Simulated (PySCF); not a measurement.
A run for PySCF: U-HF/6-31G* on AlF, a point of a bond scan (R = 1.839 Å).

```python
from pyscf import gto, scf, dft, mp
from pyscf.data.elements import chemcore

mol = gto.M(
    atom='''
    Al   -0.00000000   -0.00000000   -0.68383978
    F     0.00000000    0.00000000    1.15492939
    ''',
    basis='6-31g*',
    cart=True,
    charge=0, spin=0, verbose=3, max_memory=1800)
mf = scf.UHF(mol)
mf.conv_tol = 1e-8
mf.max_cycle = 100
mf.init_guess_breaksym = True
mf.kernel()
if not mf.converged:
    mf = mf.newton().run(mf.mo_coeff, mf.mo_occ)
for _ in range(4):
    mo, _, stable, _ = mf.stability(return_status=True)
    if stable:
        break
    mf.kernel(mf.make_rdm1(mo, mf.mo_occ))
```

It printed:

```
converged SCF energy = -341.392886030775  <S^2> = 9.5541353e-10  2S+1 = 1
<class 'pyscf.scf.uhf.UHF'> wavefunction is stable in the internal stability analysis
```

The calculation finished and met its thresholds.

Cost: very roughly 0.17 core-seconds.
